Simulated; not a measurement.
Relaxation of [C2H6ClSi]+ (intended: bonds 1 Cl–Si, 6 C–H, 2 C–Si; torsions set: C1-Si2-C3-H8 = -60 deg, H5-C1-Si2-C3 = 120 deg). Method: PBE0/def2-TZVP, restricted as run.

Input for the program:
```yaml
crystal:
  periodic: [false, false, false]
  atoms:
    - { symbol: C, position_ang: [-1.5611, -0.4832, 0.2673] }
    - { symbol: Si, position_ang: [-0.0702, 0.6464, 0.0958] }
    - { symbol: C, position_ang: [1.6207, -0.0284, -0.36] }
    - { symbol: Cl, position_ang: [-0.2746, 2.5617, 0.4478] }
    - { symbol: H, position_ang: [-1.9761, -0.4297, 1.2752] }
    - { symbol: H, position_ang: [-1.3173, -1.5286, 0.0764] }
    - { symbol: H, position_ang: [-2.3616, -0.1956, -0.4164] }
    - { symbol: H, position_ang: [1.9722, -0.7557, 0.3751] }
    - { symbol: H, position_ang: [1.5904, -0.5397, -1.3237] }
    - { symbol: H, position_ang: [2.3776, 0.7529, -0.4375] }
basis:
  gaussian: { orbitals: def2-TZVP }
hamiltonian:
  xc: pbe0
total_charge: 1
magnetization:
  spin_polarized: false
relax:
  f_tol: 0.004
  max_steps: 150
  escape_saddle: false
```

Output:

```
[...]
integrals: 0.09 GiB planned
1160 factors; their error is unknown
mean field: 0.79 GiB planned
mean field evaluation 1: about -22543.9170 eV, gradient 7.9e1 eV
mean field evaluation 2: about -22541.2407 eV, gradient 7.8e1 eV
mean field evaluation 4: about -22557.4129 eV, gradient 3.4e0 eV
mean field evaluation 8: about -22557.4377 eV, gradient 2.8e-2 eV
mean field evaluation 16: about -22557.4980 eV, gradient 3.3e-5 eV
mean field -22557.49799914 eV, -828.9727614473 hartree, gradient 3.3e-5 eV, S^2 0.000000; 0 other end points of the search recorded, 0 dependent functions left out
the calculation of the forces begins
reference -22557.49802899 eV, -828.9727625442 hartree; 24, 24 occupied and 148, 148 virtual orbitals, 1160 factors
relax step   1: F+E_penalty+E_count = -22557.49799914 eV  Δ(F+E_penalty+E_count) = +0.000e0 eV  max|allowed force component| = 1.655e0 eV/Å  Δτ_max = 0.0000 Å  (27 SCF iters, accepted)
these checks for a lower state are left out or cut short: starts, cluster_reference, orbital_swaps, neighbouring_geometries, increment
integrals: 0.09 GiB planned
1160 factors; their error is unknown
mean field: 0.79 GiB planned
mean field -22557.59433282 eV, -828.9763016445 hartree, gradient 1.3e-5 eV, S^2 0.000000; 0 other end points of the search recorded, 0 dependent functions left out
the calculation of the forces begins
reference -22557.59436262 eV, -828.9763027395 hartree; 24, 24 occupied and 148, 148 virtual orbitals, 1160 factors
relax step   2: F+E_penalty+E_count = -22557.59433282 eV  Δ(F+E_penalty+E_count) = -9.633e-2 eV  max|allowed force component| = 5.092e-1 eV/Å  Δτ_max = 0.0593 Å  (30 SCF iters, accepted)
these checks for a lower state are left out or cut short: starts, cluster_reference, orbital_swaps, neighbouring_geometries, increment
integrals: 0.09 GiB planned
1160 factors; their error is unknown
mean field: 0.79 GiB planned
mean field -22557.60806376 eV, -828.9768062474 hartree, gradient 1.3e-5 eV, S^2 0.000000; 0 other end points of the search recorded, 0 dependent functions left out
the calculation of the forces begins
reference -22557.60809355 eV, -828.9768073422 hartree; 24, 24 occupied and 148, 148 virtual orbitals, 1160 factors
relax step   3: F+E_penalty+E_count = -22557.60806376 eV  Δ(F+E_penalty+E_count) = -1.373e-2 eV  max|allowed force component| = 9.871e-2 eV/Å  Δτ_max = 0.0318 Å  (30 SCF iters, accepted)
these checks for a lower state are left out or cut short: starts, cluster_reference, orbital_swaps, neighbouring_geometries, increment
integrals: 0.09 GiB planned
1160 factors; their error is unknown
mean field: 0.79 GiB planned
mean field evaluation 32: about -22557.5442 eV, gradient 8.4e-1 eV
mean field -22557.60898033 eV, -828.9768399306 hartree, gradient 1.3e-5 eV, S^2 0.000000; 0 other end points of the search recorded, 0 dependent functions left out
the calculation of the forces begins
reference -22557.60901010 eV, -828.9768410247 hartree; 24, 24 occupied and 148, 148 virtual orbitals, 1160 factors
relax step   4: F+E_penalty+E_count = -22557.60898033 eV  Δ(F+E_penalty+E_count) = -9.166e-4 eV  max|allowed force component| = 3.454e-2 eV/Å  Δτ_max = 0.0112 Å  (30 SCF iters, accepted)
these checks for a lower state are left out or cut short: starts, cluster_reference, orbital_swaps, neighbouring_geometries, increment
integrals: 0.09 GiB planned
1160 factors; their error is unknown
mean field: 0.79 GiB planned
mean field -22557.60913327 eV, -828.9768455511 hartree, gradient 1.3e-5 eV, S^2 0.000000; 0 other end points of the search recorded, 0 dependent functions left out
the calculation of the forces begins
reference -22557.60916304 eV, -828.9768466451 hartree; 24, 24 occupied and 148, 148 virtual orbitals, 1160 factors
relax step   5: F+E_penalty+E_count = -22557.60913327 eV  Δ(F+E_penalty+E_count) = -1.529e-4 eV  max|allowed force component| = 1.093e-2 eV/Å  Δτ_max = 0.0047 Å  (31 SCF iters, accepted)
these checks for a lower state are left out or cut short: starts, cluster_reference, orbital_swaps, neighbouring_geometries, increment
integrals: 0.09 GiB planned
1160 factors; their error is unknown
mean field: 0.79 GiB planned
mean field -22557.60914936 eV, -828.9768461423 hartree, gradient 1.3e-5 eV, S^2 0.000000; 0 other end points of the search recorded, 0 dependent functions left out
the calculation of the forces begins
reference -22557.60917913 eV, -828.9768472363 hartree; 24, 24 occupied and 148, 148 virtual orbitals, 1160 factors
relax step   6: F+E_penalty+E_count = -22557.60914936 eV  Δ(F+E_penalty+E_count) = -1.609e-5 eV  max|allowed force component| = 9.435e-3 eV/Å  Δτ_max = 0.0039 Å  (31 SCF iters, accepted)
these checks for a lower state are left out or cut short: starts, cluster_reference, orbital_swaps, neighbouring_geometries, increment
integrals: 0.09 GiB planned
1160 factors; their error is unknown
mean field: 0.79 GiB planned
mean field -22557.60915191 eV, -828.9768462362 hartree, gradient 1.7e-5 eV, S^2 0.000000; 0 other end points of the search recorded, 0 dependent functions left out
the calculation of the forces begins
reference -22557.60918168 eV, -828.9768473302 hartree; 24, 24 occupied and 148, 148 virtual orbitals, 1160 factors
relax step   7: F+E_penalty+E_count = -22557.60915191 eV  Δ(F+E_penalty+E_count) = -2.555e-6 eV  max|allowed force component| = 5.324e-3 eV/Å  Δτ_max = 0.0013 Å  (21 SCF iters, accepted)
these checks for a lower state are left out or cut short: starts, cluster_reference, orbital_swaps, neighbouring_geometries, increment
integrals: 0.09 GiB planned
1160 factors; their error is unknown
mean field: 0.79 GiB planned
mean field evaluation 64: about -22557.6092 eV, gradient 1.2e-5 eV
mean field -22557.60915308 eV, -828.9768462791 hartree, gradient 1.2e-5 eV, S^2 0.000000; 0 other end points of the search recorded, 0 dependent functions left out
the calculation of the forces begins
reference -22557.60918285 eV, -828.9768473731 hartree; 24, 24 occupied and 148, 148 virtual orbitals, 1160 factors
relax step   8: F+E_penalty+E_count = -22557.60915308 eV  Δ(F+E_penalty+E_count) = -1.169e-6 eV  max|allowed force component| = 3.353e-4 eV/Å  Δτ_max = 0.0014 Å  (22 SCF iters, accepted)
integrals: 0.09 GiB planned
1160 factors; their error is unknown
mean field: 0.79 GiB planned
mean field -22557.60915308 eV, -828.9768462791 hartree, gradient 1.4e-5 eV, S^2 0.000000; 1 other end points of the search recorded, 0 dependent functions left out
the calculation of the forces begins
reference -22557.60918285 eV, -828.9768473731 hartree; 24, 24 occupied and 148, 148 virtual orbitals, 1160 factors
Total energy: -22557.60918285 eV, -828.9768473731 hartree
Atom 0 at    -1.524159    -0.483377     0.265374 Å, force     0.000010     0.000209     0.000048 eV/Å
Atom 1 at    -0.054856     0.572844     0.096400 Å, force    -0.000188    -0.000080     0.000148 eV/Å
Atom 2 at     1.600970    -0.020712    -0.358251 Å, force     0.000202    -0.000116    -0.000144 eV/Å
Atom 3 at    -0.297830     2.500458     0.437815 Å, force     0.000029    -0.000058     0.000000 eV/Å
Atom 4 at    -1.933685    -0.381429     1.276898 Å, force    -0.000016     0.000013    -0.000335 eV/Å
Atom 5 at    -1.287973    -1.530247     0.066125 Å, force     0.000054    -0.000112     0.000168 eV/Å
Atom 6 at    -2.300801    -0.141015    -0.428367 Å, force    -0.000074    -0.000035     0.000092 eV/Å
Atom 7 at     1.929121    -0.757921     0.385364 Å, force    -0.000081    -0.000084     0.000057 eV/Å
Atom 8 at     1.540189    -0.546439    -1.319099 Å, force    -0.000118     0.000013    -0.000060 eV/Å
Atom 9 at     2.329025     0.787938    -0.422259 Å, force     0.000181     0.000250     0.000026 eV/Å
Dipole moment:     0.071013    -0.629128    -0.109083 e Å
```

Vibrations at the relaxed geometry, end of the output:

```
Atom 2 at     1.600970    -0.020712    -0.358251 Å, force     0.000229    -0.000111    -0.000149 eV/Å
Atom 3 at    -0.297830     2.500458     0.437815 Å, force    -0.000045    -0.000095     0.000014 eV/Å
Atom 4 at    -1.933685    -0.381429     1.276898 Å, force     0.000004     0.000066    -0.000343 eV/Å
Atom 5 at    -1.287973    -1.530247     0.066125 Å, force     0.000070    -0.000090     0.000168 eV/Å
Atom 6 at    -2.300801    -0.141015    -0.428367 Å, force    -0.000042     0.000026     0.000109 eV/Å
Atom 7 at     1.929121    -0.757921     0.385364 Å, force    -0.000083    -0.000081     0.000056 eV/Å
Atom 8 at     1.540189    -0.546439    -1.319099 Å, force    -0.000127     0.000002    -0.000050 eV/Å
Atom 9 at     2.329025     0.787938    -0.422259 Å, force     0.000166     0.000234     0.000021 eV/Å
Dipole moment:     0.071014    -0.629127    -0.109083 e Å
Vibrations: -15.79 49.46 203.98 212.51 222.36 553.20 653.62 725.01 740.50 792.15 853.23 884.88 1274.62 1279.08 1403.31 1406.06 1407.31 1411.60 3031.32 3038.08 3101.41 3111.92 3156.49 3168.69 cm⁻¹, zero-point energy 2.025950 eV
```

Outcome: the intended bonds are there; not proven a minimum (small imaginary modes left: 16i cm⁻¹). Bonds are judged by distance (1.2 times the sum of covalent radii, 1.32 for bridging hydrogen, 1.5 where pieces are held stiffly; atoms across a flat four-ring of two O, N, S or halogen bridges, and doubly bridged s-block atoms, are not joined).
